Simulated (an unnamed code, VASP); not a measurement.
## CdInI3 in two plane-wave programs

Wanted: the spread between two codes on one cell, functional and k mesh. The cell is generated by rule, not measured, and may not be a known phase. The cell is taken from a series of runs on this material, whose earlier steps may have relaxed, scaled, displaced or heated it; both programs get it as it stands.

Method: plane waves, with VASP 6.6.1 beside it; PBEsol, in the unnamed code.

**1. Set-up**

Symmetry: Amm2, No. 38, orthorhombic system. Conventional cell: a = 5.819 Å, b = 8.111 Å, c = 8.494 Å, α = 90.00°, β = 90.00°, γ = 90.00°. In has 5 I at 3.19 to 3.60 Å nearest. Nearest to Cd lie 6 I at 2.87 to 3.03 Å. Nearest to I lie 2 Cd at 2.87 to 3.03 Å and 2 In at 3.60 Å. Nearest to I lie 2 Cd at 2.91 Å and 1 In at 3.19 Å. Farther neighbours and most contacts between anions are not listed.

**2. VASP: relaxation of cell and atoms, PBEsol, pair 1**

The relaxed volume is the usual yardstick between codes: in a stiff, nearly cubic crystal its relative difference is about their pressure difference at one cell divided by the bulk modulus.

Lines of VASP's logs that name or quote its potential files are left out.

INCAR reads:

```
SYSTEM = CdInI3
PREC = Accurate
ENCUT = 500
EDIFF = 1E-07
NELM = 120
ISMEAR = 1
SIGMA = 0.2
LREAL = .FALSE.
ALGO = Normal
GGA = PS
NBANDS = 29
LORBIT = 11
LWAVE = .FALSE.
LCHARG = .FALSE.
ISIF = 3
IBRION = 2
NSW = 80
EDIFFG = -0.005
LASPH = .TRUE.
GGA_COMPAT = .FALSE.
NELMIN = 4
KPAR = 2
```

POSCAR reads:

```
CdInI3
1.0
    5.8191260000      0.0000000000      0.0000000000
    0.0000000000      4.0555740000      4.2467940000
    0.0000000000     -4.0555740000      4.2467940000
In Cd I
1 1 3
Direct
    0.0000000000      0.8988436924      0.8988436924
    0.5000000000      0.5039569850      0.5039569850
    0.5000000000      0.5513826519      0.0154811988
    0.5000000000      0.0154811988      0.5513826519
    0.0000000000      0.5227236122      0.5227236122
```

KPOINTS reads:

```
Automatic mesh
0
Gamma
6 6 6
0 0 0
```

The projector-augmented-wave data sets are In_d, Cd and I (PBE family, release 64).

The run is started by

```
$ mpirun -np 2 vasp_std
```

Numbers of over 12 decimals in the logs are rounded to 6 here.

Log:

```text
[banner, memory and clock lines left out]
running    2 mpi-ranks, on    1 nodes
 distrk:  each k-point on    1 cores,    2 groups
 distr:  one band on    1 cores,    1 groups

 POSCAR found type information on POSCAR InCdI
 POSCAR found :  3 types and       5 ions
|                                                                             |
|               ----> ADVICE to this user running VASP <----                  |
|                                                                             |
|     You enforced a specific xc type in the INCAR file but a different       |
|     [... a line on the potential file left out ...]
|     I HOPE YOU KNOW WHAT YOU ARE DOING!                                     |
|                                                                             |

 LDA part: xc-table for (Slater+PW92), standard interpolation
 POSCAR, INCAR and KPOINTS ok, starting setup
 FFT: planning ... GRIDC
 FFT: planning ... GRID_SOFT
 FFT: planning ... GRID
 WAVECAR not read
 entering main loop
       N       E                     dE             d eps       ncg     rms          rms(c)
DAV:   1     0.361532943119E+03    0.36153E+03   -0.18874E+04  3016   0.144E+03
DAV:   2     0.296538606101E+02   -0.33188E+03   -0.31765E+03  3238   0.340E+02
DAV:   3    -0.100762744830E+02   -0.39730E+02   -0.38468E+02  3804   0.121E+02
DAV:   4    -0.118932945968E+02   -0.18170E+01   -0.18150E+01  3746   0.254E+01
DAV:   5    -0.119501409564E+02   -0.56846E-01   -0.56838E-01  4300   0.487E+00    0.692E+00
DAV:   6    -0.114333539945E+02    0.51679E+00   -0.10740E+00  3823   0.104E+01    0.581E+00
DAV:   7    -0.113785301814E+02    0.54824E-01   -0.46508E-01  3754   0.360E+00    0.247E+00
DAV:   8    -0.113785405397E+02   -0.10358E-04   -0.52130E-02  3382   0.206E+00    0.588E-01
DAV:   9    -0.113785013190E+02    0.39221E-04   -0.93031E-03  3645   0.856E-01    0.146E-01
DAV:  10    -0.113783033128E+02    0.19801E-03   -0.16337E-03  3440   0.385E-01    0.730E-02
DAV:  11    -0.113783622828E+02   -0.58970E-04   -0.36199E-04  3645   0.113E-01    0.336E-02
DAV:  12    -0.113783461842E+02    0.16099E-04   -0.17230E-04  3466   0.102E-01    0.169E-02
DAV:  13    -0.113783486852E+02   -0.25010E-05   -0.18225E-05  3448   0.314E-02    0.919E-03
DAV:  14    -0.113783477716E+02    0.91366E-06   -0.70011E-06  3715   0.176E-02    0.339E-03
DAV:  15    -0.113783478897E+02   -0.11813E-06   -0.81140E-07  3470   0.587E-03    0.390E-03
DAV:  16    -0.113783478350E+02    0.54719E-07   -0.12179E-07  2306   0.205E-03
   1 F= -.11378348E+02 E0= -.11385661E+02  d E =-.113783E+02
[...]
2 F= -.11378489E+02 E0= -.11385830E+02  d E =-.141293E-03
[...]
3 F= -.11378491E+02 E0= -.11385836E+02  d E =-.143642E-03
 curvature:  -0.58 expect dE=-0.319E-05 dE for cont linesearch -0.190E-08
 trial: gam= 0.02576 g(F)=  0.520E-05 g(S)=  0.358E-06 ort =-0.911E-06 (trialstep = 0.103E+01)
 search vector abs. value=  0.567E-05
 bond charge predicted
       N       E                     dE             d eps       ncg     rms          rms(c)
DAV:   1    -0.113784951102E+02   -0.36762E-05   -0.61992E-04  3241   0.114E-01    0.881E-03
DAV:   2    -0.113784966007E+02   -0.14905E-05   -0.21677E-05  3985   0.305E-02    0.347E-03
DAV:   3    -0.113784964014E+02    0.19926E-06   -0.40275E-07  3561   0.447E-03    0.223E-03
DAV:   4    -0.113784962904E+02    0.11095E-06   -0.12258E-07  1936   0.293E-03    0.576E-04
DAV:   5    -0.113784962794E+02    0.11000E-07   -0.63064E-08  1618   0.202E-03
   4 F= -.11378496E+02 E0= -.11385840E+02  d E =-.480241E-05
 trial-energy change:   -0.000005  1 .order   -0.000005   -0.000006   -0.000004
 step:   4.1004(harm=  4.1004)  dis= 0.00112  next Energy=   -11.378503 (dE=-0.113E-04)
 reached required accuracy - stopping structural energy minimisation
```

OUTCAR, selected parts (step 2):

```text
ion  position               nearest neighbor table
   1  0.000  0.899  0.899-   5 3.19   4 3.60   3 3.60   3 3.60   4 3.60
   2  0.500  0.504  0.504-   3 2.87   4 2.87   5 2.91   5 2.91   4 3.03   3 3.03
   3  0.500  0.551  0.015-   2 2.87   2 3.03   1 3.60   1 3.60
   4  0.500  0.015  0.551-   2 2.87   2 3.03   1 3.60   1 3.60
   5  0.000  0.523  0.523-   2 2.91   2 2.91   1 3.19

  LATTYP: Found a base centered orthorhombic cell.
 ALAT       =     8.1111480000
 B/A-ratio  =     1.0471499226
 C/A-ratio  =     0.7174232303

 Subroutine GETGRP returns: Found  4 space group operations
 (whereof  4 operations were pure point group operations)

The static configuration has the point symmetry C_2v.

 Found     52 irreducible k-points:

   k-points           NKPTS =     52   k-points in BZ     NKDIM =     52   number of bands    NBANDS=     29

   dimension x,y,z NGX =    42 NGY =   48 NGZ =   48
   dimension x,y,z NGXF=    84 NGYF=   96 NGZF=   96

   ENCUT  =  500.0 eV  36.75 Ry    6.06 a.u.  10.61 10.71 10.71*2*pi/ulx,y,z

   NELECT =      46.0000    total number of electrons

 k-points in reciprocal lattice and weights: Automatic mesh
   0.00000000  0.00000000  0.00000000       0.005
   0.16666667  0.00000000  0.00000000       0.009
   0.33333333  0.00000000  0.00000000       0.009
   0.50000000  0.00000000  0.00000000       0.005
   0.00000000  0.16666667  0.00000000       0.019
   0.16666667  0.16666667  0.00000000       0.037
   0.33333333  0.16666667  0.00000000       0.037
   0.50000000  0.16666667  0.00000000       0.019
   0.00000000  0.33333333  0.00000000       0.019
[...]
0.33333333  0.50000000  0.50000000       0.009
   0.50000000  0.50000000  0.50000000       0.005

 average (electrostatic) potential at core
       1 -98.0303       2 -39.2832       3 -92.9829       4 -92.9829       5 -93.1141

 E-fermi :   1.6600

 k-point     1 :       0.0000    0.0000    0.0000
  band No.  band energies     occupation
    ...
     20       0.7989      2.00000
     21       0.8766      2.00000
     22       1.1848      2.00395
     23       1.2156      2.00732
     24       1.4612      2.04896
     25       5.0748     -0.00000
     26       5.6163     -0.00000
     27       5.8712      0.00000
     28       7.5925      0.00000
     29       7.8163      0.00000

 k-point     2 :       0.1667    0.0000    0.0000
  band No.  band energies     occupation
    ...
     19       0.4958      2.00000
     20       0.6524      2.00000
     21       0.7795      2.00000
     22       1.2259      2.00887
     23       1.3248      2.03919
     24       2.2676     -0.00015
     25       5.2901     -0.00000
     26       5.5152     -0.00000
     27       5.8691      0.00000
     28       7.4732      0.00000
    ...

 k-point     3 :       0.3333    0.0000    0.0000
  band No.  band energies     occupation
    ...
     19       0.4352      2.00000
     20       0.5694      2.00000
     21       0.5923      2.00000
     22       1.2518      2.01396
     23       1.4246      2.07017
     24       3.5807     -0.00000
     25       5.2264     -0.00000
     26       5.6581     -0.00000
     27       5.9254      0.00000
     28       7.6843      0.00000
    ...

  Total        0.0014811     -0.0020842     -0.0026645      0.0000000      0.0000000      0.0000000
  in kB        0.0118022     -0.0166081     -0.0212327      0.0000000      0.0000000      0.0000000
  external PRESSURE =      -0.0086795 kB  Pullay stress =       0.0000000 kB

  energy-cutoff  :      500.00
  volume of cell :      201.06
      direct lattice vectors                 reciprocal lattice vectors
     5.825863308  0.000000000  0.000000000     0.171648380  0.000000000  0.000000000
     0.000000000  4.059395145  4.250810363     0.000000000  0.123171059  0.117624631
     0.000000000 -4.059395145  4.250810363     0.000000000 -0.123171059  0.117624631

 POSITION                                       TOTAL-FORCE (eV/Angst)
 -----------------------------------------------------------------------------------
      0.00000      0.00000      7.64148         0.000000      0.000000     -0.004389
      2.91293      0.00000      4.28483         0.000000      0.000000     -0.000347
      2.91293      2.17618      2.40941         0.000000      0.004145      0.000972
      2.91293     -2.17618      2.40941         0.000000     -0.004145      0.000972
      0.00000      0.00000      4.44421         0.000000      0.000000      0.002793
 -----------------------------------------------------------------------------------
    total drift:                                0.000000      0.000001      0.000587

  FREE ENERGIE OF THE ION-ELECTRON SYSTEM (eV)
  ---------------------------------------------------
  free  energy   TOTEN  =       -11.3784962794 eV

  energy  without entropy=      -11.4005288699  energy(sigma->0) =      -11.38584048

 reached required accuracy - stopping structural energy minimisation

 total charge
# of ion       s       p       d       tot
------------------------------------------
    1        1.179   0.162   9.847  11.187
    2        0.415   0.252   9.565  10.232
    3        1.510   2.760   0.014   4.284
    4        1.510   2.760   0.014   4.284
    5        1.510   2.770   0.015   4.295
--------------------------------------------------
tot          6.123   8.705  19.454  34.282

[... 3 further parts left out ...]
```

The k-mesh is coarse for a metal. The run keeps the 4 symmetry operations of its start, so it cannot find a distortion of lower symmetry.

**3. The unnamed code: relaxation of cell and atoms, PBEsol, pair 1**

The unnamed code runs on its PAW soft_1 files.

The same cell, functional, mesh and smearing now go to the unnamed code, which takes its cutoff from its data sets.

input.yaml reads:

```yaml
crystal:
  lattice:
    - [5.8191259607, 0.0, 0.0]
    - [0.0, 4.0555736457, 4.246794052]
    - [0.0, -4.0555736457, 4.246794052]
  atoms:
    - { symbol: In, position: [0.0, 0.8988436847, 0.8988436847] }
    - { symbol: Cd, position: [0.5, 0.5039570259, 0.5039570259] }
    - { symbol: I, position: [0.5, 0.5513826408, 0.0154811746] }
    - { symbol: I, position: [0.5, 0.0154811746, 0.5513826408] }
    - { symbol: I, position: [0.0, 0.5227236399, 0.5227236399] }
kpoints:
  mp_grid: { grid: [6, 6, 6] }
hamiltonian:
  xc: pbesol
  pseudopotentials: { kind: paw, paw: { folder: soft_1 }, xc_functional: pbe }
scf:
  occupations: { method: methfessel_paxton, width: 0.2 }
output:
  forces: true
  stress: true
  eigenvalues: true
relax:
  adjacent_minimum: "off"
  f_tol: 0.001
  max_steps: 60
  cell: { stress_tol: 0.01 }
```

The run is started by

```
$ dft run input.yaml --threads 4 --pin off --max-ram 16384MiB --backend cpu --events-out ev --progress --plain --runs-dir out
```

Log:

```text
Engine: dft, aarch64-unknown-linux-gnu
Pseudopotentials: kind: paw
Pseudopotential: In, paw, valence charge 13, recommended cutoff 420 eV (normal), soft_1/In.paw
Pseudopotential: Cd, paw, valence charge 20, recommended cutoff 420 eV (normal), soft_1/Cd.paw
Pseudopotential: I, paw, valence charge 17, recommended cutoff 420 eV (normal), soft_1/I.paw
Functional definition: PBEsol
  exchange = pbesol_x
  correlation = pbesol_c
Crystal: 5 atoms, lattice volume = 200.448 Å³
Basis set: ecut = 420 eV, 3901 PW (Γ), exchange–correlation on 80×80×80 points (8 copies of the dense FFT grid, shifted against one another)
Bands: 51, of which v1, the nominal top of the filled ones, is band 42 counted from 1 (41 counted from 0)
Symmetry: 4 space group operations
Space group: Amm2 (ITA 38), of the structure as read, at distance tolerance 5.9e-5 Å
k-points: 52 of 216 (time reversal used)
Non-local potential: In, projectors of the file, l = 0: 2, l = 1: 2, l = 2: 2, l = 3: 1
Non-local potential: Cd, projectors of the file, l = 0: 3, l = 1: 2, l = 2: 2, l = 3: 1
Non-local potential: I, projectors of the file, l = 0: 2, l = 1: 2, l = 2: 2, l = 3: 1
PAW form: soft (Blöchl's): semilocal exchange-correlation on the pseudo side does not see the compensation charge
PAW frozen core: In, regenerated for the run's functional, and the local potential with it (the file was generated under x = pbe(κ = 0.804, μ = 0.219515), c = pbe(β = 0.066725))
PAW frozen core: Cd, regenerated for the run's functional, and the local potential with it (the file was generated under x = pbe(κ = 0.804, μ = 0.219515), c = pbe(β = 0.066725))
PAW frozen core: I, regenerated for the run's functional, and the local potential with it (the file was generated under x = pbe(κ = 0.804, μ = 0.219515), c = pbe(β = 0.066725))
PAW one-centre angular grid: In, 590 points (default); XC on 64 Gauss nodes
PAW one-centre angular grid: Cd, 590 points (default); XC on 64 Gauss nodes
PAW one-centre angular grid: I, 590 points (default); XC on 64 Gauss nodes
Initial density: superposition of atomic densities (chi_scale 0.1, normalization cell, long waves kept (reshape's long-wave potential 0.01 eV rms))
Initial wavefunctions: pseudopotential atomic-orbital guess
Functional: x = pbesol(κ = 0.804, μ = 0.123457), c = pbesol(β = 0.046)
SCF iter   1: F=—  HF=-36011.029310 eV  |F-HF|=—  |Δ(HF+E_count)|=         —  Δρ=4.55e-2  dr2=6.33e0  ethr=3.10e-3  ⟨swp⟩=9.5  Hψ=11639  notcnv=0
preconditioner: auto → none  [metal: Δε(μ)=0.030 eV  Ē_g=12.957 eV  σ=0.200 eV  W_gap=0.13  n_scr=36 (ndim 8)  ℏωp=17.8 eV  f_vac=0.156  D(μ)=0.97/eV (n_scr^D=0)  sad-step TF]
SCF iter   2: F=—  HF=-36009.136275 eV  |F-HF|=—  |Δ(HF+E_count)|=    1.89e0  S|Δr|=    0.00e0  Δρ=1.71e-2  dr2=1.30e0  ethr=3.10e-3  ⟨swp⟩=3.0  Hψ=6075  notcnv=0  defer=207
SCF iter   3: F=—  HF=-36008.710762 eV  |F-HF|=—  |Δ(HF+E_count)|=   4.26e-1  S|Δr|=    0.00e0  Δρ=4.42e-3  dr2=6.19e-2  ethr=1.54e-3  ⟨swp⟩=3.1  Hψ=4158  notcnv=0  defer=207
SCF iter   4: F=—  HF=-36008.706138 eV  |F-HF|=—  |Δ(HF+E_count)|=   4.62e-3  S|Δr|=    0.00e0  Δρ=1.98e-3  dr2=9.21e-3  ethr=7.37e-5  ⟨swp⟩=2.0  Hψ=5058  notcnv=0  defer=207
SCF iter   5: F=—  HF=-36008.708310 eV  |F-HF|=—  |Δ(HF+E_count)|=   2.17e-3  S|Δr|=    0.00e0  Δρ=7.31e-4  dr2=2.44e-3  ethr=1.10e-5  ⟨swp⟩=2.0  Hψ=4570  notcnv=0  defer=207
SCF iter   6: F=—  HF=-36008.708435 eV  |F-HF|=—  |Δ(HF+E_count)|=   1.25e-4  S|Δr|=    0.00e0  Δρ=3.16e-4  dr2=3.85e-4  ethr=2.91e-6  ⟨swp⟩=2.0  Hψ=4259  notcnv=0  defer=207
SCF iter   7: F=—  HF=-36008.708387 eV  |F-HF|=—  |Δ(HF+E_count)|=   4.78e-5  S|Δr|=    0.00e0  Δρ=7.28e-5  dr2=8.79e-6  ethr=4.58e-7  ⟨swp⟩=2.0  Hψ=3634  notcnv=0  defer=207
SCF iter   8: F=—  HF=-36008.708403 eV  |F-HF|=—  |Δ(HF+E_count)|=   1.64e-5  S|Δr|=    0.00e0  Δρ=2.84e-5  dr2=1.69e-6  ethr=1.05e-8  ⟨swp⟩=2.2  Hψ=4386  notcnv=0  defer=207
SCF iter   9: F=—  HF=-36008.708403 eV  |F-HF|=—  |Δ(HF+E_count)|=   1.50e-7  S|Δr|=    0.00e0  Δρ=7.36e-6  dr2=1.59e-7  ethr=2.01e-9  ⟨swp⟩=2.0  Hψ=4426  notcnv=0  defer=207
SCF iter  10: F=-36008.708403 eV  HF=-36008.708403 eV  |F-HF|=2.41e-9  |Δ(HF+E_count)|=   3.22e-8  S|Δr|=    0.00e0  Δρ=1.44e-6  dr2=3.84e-9  ethr=1.19e-10  ⟨swp⟩=15.2  Hψ=14053  notcnv=0
SCF 1 converged in 10 iterations: F = -36008.708403 eV  dr2 = 3.84e-9
  greatest PAW one-centre occupation: 1.000 electrons in one spin orbital (limit 2), on the Cd atom at site 1 (counted from 0), in its partial waves of l = 0
relax step   1: F+E_penalty+E_count = -36008.70840297 eV  Δ(F+E_penalty+E_count) = +0.000e0 eV  max|allowed force component| = 1.870e-3 eV/Å  Δτ_max = 0.0000 Å  P = -0.008 GPa  Ω = 200.448 Å³  (10 SCF iters, dr2 threshold 1.00e-7 eV, accepted)
[...]
relax step   8: F+E_penalty+E_count = -36008.70842019 eV  Δ(F+E_penalty+E_count) = -1.260e-7 eV  max|allowed force component| = 1.182e-4 eV/Å  Δτ_max = 0.0011 Å  P = +0.000 GPa  Ω = 200.355 Å³  energy of the carried Pulay correction = +9.528e-6 eV  (8 SCF iters, accepted)
[...]
relax step   9: F+E_penalty+E_count = -36008.70840625 eV  Δ(F+E_penalty+E_count) = +1.394e-5 eV  max|allowed force component| = 1.178e-4 eV/Å  Δτ_max = 0.0000 Å  P = +0.000 GPa  Ω = 200.355 Å³  stress off target by 2.31e-4 GPa  SCF on the basis re-selected at this cell (its energy is not comparable with the rows above)  (7 SCF iters)
basis re-selected at this cell: Δ(F+E_penalty+E_count) = +1.394e-5 eV, ΔP = +0.000 GPa vs the last step (what re-selecting the basis moved, of the pressure what is left beyond the Pulay correction that the steps carried, after the strain that the cell walked since its last selection, with what the two solves' SCF thresholds leave and, on support functions, any second-order correction that the steps lacked; it is no m [...]
SCF converged after 7 iterations
Stability not checked: this state was not tested for a lower state beside it, because cold or Methfessel-Paxton smearing, or corrected tetrahedra, fill the levels in a way that the test cannot read (fill_not_monotonic; see scf.lower_state_search)
Free energy (F): -36008.708406 eV
Harris-Foulkes:  -36008.708406 eV  (|F-HF|=7.28e-12)
Internal energy: -36008.730236 eV  (E = F + TS)
E sigma→0 (E₀):  -36008.713864 eV
Entropy (-TS):   0.021829 eV (4.366 meV/atom)
Fermi energy:    4.854292 eV
Step filling:    the computed levels leave a gap of 0.0054 eV = 0.0 smearing widths at the electron count; against every level under it full and every level over it empty, smearing changes F+E_penalty+E_count by +5.988 meV and its σ→0 estimate by +0.531 meV
--- Per-component energies (eV) ---
  E_band       = -1801.152933
  E_kinetic    = 1131.580115
  E_local      = -13197.977601  (includes V_loc(G=0)·N_el)
  E_nonlocal   = 804.992714
  E_hartree    = 5944.400174
  E_xc         = -618.914855
  E_vxc        = -617.523281  (∫ρ·V_xc dr)
  E_paw        = -22273.017233  (= ΣΔE_a)
  E_vpaw       = -1811.018300  (= ΣTr[D̂ρ^β])
  E_aug_tail   = -0.006992  (compensation charges beyond the density's cutoff)
  E_ewald      = -7801.600829
  E_core_change = 1.814272  (= ΣΔE_core)
  E_smearing   = 0.021829  (= −TS)
  E_closure    = 0.000000  (closes the sum)
  Σ components = -36008.708406   (vs F -36008.708406, Δ=0.00e0)
--- Forces (eV/Å), atoms counted from 1 ---
  atom   1  In    -0.00000000     0.00000000     0.00011770
  atom   2  Cd    -0.00000000     0.00000000     0.00008286
  atom   3  I     -0.00000000     0.00001042    -0.00006393
  atom   4  I      0.00000000    -0.00001042    -0.00006393
  atom   5  I      0.00000000    -0.00000000    -0.00007321
  max |Σ_I F_I| component: 5.01e-7 eV/Å
--- Stress (GPa, compression-positive) ---
       -0.000010       0.000000       0.000000
        0.000000       0.000231      -0.000000
        0.000000      -0.000000       0.000020
  P = ⅓ Tr σ = 0.0001 GPa (0.001 kbar)
--- Band table (eV; the first three rows and the last of 52) ---
  k-point 0: bands = [... 38 lower, 3.9833, 4.0639, 4.3791, 4.4008, 4.6563, 8.2751, 8.8175, 9.0731, ... 5 higher]
  k-point 1: bands = [... 38 lower, 3.8836, 4.0343, 4.0999, 4.4107, 5.5091, 8.1876, 8.8251, 9.0620, ... 5 higher]
  k-point 2: bands = [... 38 lower, 3.8731, 3.9849, 4.0676, 4.4505, 6.7068, 7.9107, 8.9155, 9.0238, ... 5 higher]
  k-point 51: bands = [... 38 lower, 4.6198, 4.6465, 4.7618, 4.9114, 8.5893, 8.7686, 9.0982, 9.5814, ... 5 higher]
--- Relaxed structure (8 steps of the walk, 7 accepted, 1 SCFs on fresh bases) ---
  F+E_penalty+E_count = -36008.70840625 eV   max|allowed force component| = 1.178e-4 eV/Å   (the final SCF, on the basis selected at the relaxed cell)
  cell:  # Å, volume = 200.3545 Å³
    - [5.820677, 0.0, 0.0]
    - [0.0, 4.053898, 4.245442]
    - [0.0, -4.053898, 4.245442]
  atoms:
    - { symbol: In, position: [0, 0.898572, 0.898572] }
    - { symbol: Cd, position: [0.500000, 0.504605, 0.504605] }
    - { symbol: I, position: [0.500000, 0.551184, 0.015681] }
    - { symbol: I, position: [0.500000, 0.015681, 0.551184] }
    - { symbol: I, position: [0, 0.522348, 0.522348] }
```

Wall time 2.2 min (4 threads of Arm Neoverse V1, shared host); peak memory 0.79 GiB.

[end of part 1 of 2]

[Lines on the potential files, build, host, timing and source positions are cut from VASP's logs without a mark.]

[Logs are printed without paths, hosts, clocks, repeated set-up lines and the standing remarks that a program may print on its own settings, such as how far it seeks lower states.]

[Hosts, paths, dates, database ids (printed as entryN), source tags and the programs' standing remarks are cut or masked in the printed files.]

[VASP runs that did not converge can be left out without a line of their own.]
